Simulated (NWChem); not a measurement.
```tsv
	SMILES	formula	geometry optimised at
A	C1COC1	C3H6O	PBE0/def2-SVP
B	[SiH3]CO[SiH3]	CH8OSi2	PBE0/def2-SVP
C	C[S][MgH]	CH4MgS	PBE-D3(BJ)/def2-SVP
D	O[Si][SiH3]	Si2H4O, singlet	PBE-D3(BJ)/def2-SVP
```

Problem. Rank by lowest singlet excitation energy, lowest first, as NWChem gives it at PBE/6-31+G*, TDA. Flexible species stand in one conformer each, which need not be the lowest.

Solution. D (2.49 eV), C (3.72 eV), A (5.53 eV), B (5.88 eV)
